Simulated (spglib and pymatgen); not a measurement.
## AlTlI4: one structure

```cif
data_Al4I16Tl4
_chemical_formula_sum 'Al4 Tl4 I16'
_space_group_name_H-M_alt 'P21/c'
_space_group_IT_number 14
_space_group_name_Hall '-P 2ybc'
_cell_length_a 8.22018
_cell_length_b 8.03322
_cell_length_c 16.23978
_cell_angle_alpha 90.000
_cell_angle_beta 95.408
_cell_angle_gamma 90.000
loop_
_atom_site_label
_atom_site_type_symbol
_atom_site_symmetry_multiplicity
_atom_site_Wyckoff_symbol
_atom_site_fract_x
_atom_site_fract_y
_atom_site_fract_z
_atom_site_occupancy
Al1 Al 4 e 0.24721 0.35699 0.13970 1
Tl1 Tl 4 e 0.25510 0.00503 0.36216 1
I1 I 4 e 0.42360 0.23952 0.03186 1
I2 I 4 e 0.42176 0.39090 0.27706 1
I3 I 4 e 0.01559 0.15381 0.16031 1
I4 I 4 e 0.14026 0.64133 0.09005 1
```

### Question
Which lines does a powder of this crystal give with Cu Kα radiation (λ = 1.54184 Å)?

### Answer
Simulated powder pattern, Cu Kα, λ = 1.54184 Å (kinematic, ideal powder, no thermal factors, no anomalous dispersion; the 30 strongest lines at most, above 1 %, up to 2θ = 90°):

| 2θ (°) | d (Å) | I/Imax (%) | hkl |
|---|---|---|---|
| 12.30 | 7.194 | 76 | (011) |
| 21.99 | 4.042 | 18 | (004) |
| 24.41 | 3.646 | 46 | (210) |
| 24.57 | 3.623 | 44 | (-2 1 1) |
| 24.75 | 3.597 | 19 | (022) |
| 25.08 | 3.551 | 20 | (-1 2 1) |
| 25.48 | 3.496 | 81 | (104) |
| 25.49 | 3.494 | 19 | (211) |
| 25.53 | 3.489 | 71 | (121) |
| 25.95 | 3.433 | 23 | (-2 1 2) |
| 26.12 | 3.411 | 73 | (-1 1 4) |
| 27.50 | 3.243 | 85 | (122) |
| 27.70 | 3.221 | 34 | (023) |
| 28.38 | 3.145 | 100 | (-2 1 3) |
| 29.78 | 3.000 | 30 | (015) |
| 30.84 | 2.899 | 21 | (-1 1 5) |
| 31.20 | 2.866 | 35 | (220) |
| 31.40 | 2.849 | 17 | (024) |
| 32.57 | 2.749 | 19 | (204) |
| 32.68 | 2.740 | 18 | (115) |
| 35.55 | 2.525 | 20 | (-1 3 1) |
| 35.69 | 2.516 | 29 | (311) |
| 35.72 | 2.514 | 20 | (302) |
| 35.88 | 2.503 | 18 | (131)+(-1 1 6) |
| 37.50 | 2.398 | 18 | (033) |
| 38.68 | 2.328 | 16 | (-1 3 3) |
| 43.56 | 2.078 | 21 | (225) |
| 46.33 | 1.960 | 23 | (018) |
| 47.72 | 1.906 | 26 | (-1 4 2) |
| 47.91 | 1.899 | 16 | (-4 0 4) |

The structure is the DFT-relaxed one (GGA, GGA+U or r2SCAN) of Materials Project entry mp-607829. By spglib and pymatgen, symprec 0.01 Å.
